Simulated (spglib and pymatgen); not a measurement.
Space group I4/mmm (No. 139); a = b = 3.850 Å, c = 13.328 Å, α = β = γ = 90.00°

```json
[
 {"atom": "Tb", "site": "4e", "symmetry": "4mm", "x": "0.0000", "y": "0.0000", "z": "0.3344"},
 {"atom": "Sb", "site": "2a", "symmetry": "4/mmm", "x": "0.0000", "y": "0.0000", "z": "0.0000"},
 {"atom": "O", "site": "4d", "symmetry": "-4m2", "x": "0.0000", "y": "0.5000", "z": "0.2500"}
]
```

Q: List all atoms of the conventional cell.

A: 10 atoms, in fractional coordinates:

| atom | x | y | z |
|---|---|---|---|
| Tb | 0.0000 | 0.0000 | 0.3344 |
| Tb | 0.0000 | 0.0000 | 0.6656 |
| Tb | 0.5000 | 0.5000 | 0.1656 |
| Tb | 0.5000 | 0.5000 | 0.8344 |
| Sb | 0.0000 | 0.0000 | 0.0000 |
| Sb | 0.5000 | 0.5000 | 0.5000 |
| O | 0.0000 | 0.5000 | 0.2500 |
| O | 0.0000 | 0.5000 | 0.7500 |
| O | 0.5000 | 0.0000 | 0.2500 |
| O | 0.5000 | 0.0000 | 0.7500 |

The structure is the DFT-relaxed one (GGA, GGA+U or r2SCAN) of Materials Project entry mp-755713. Analysis: spglib and pymatgen, 0.01 Å.
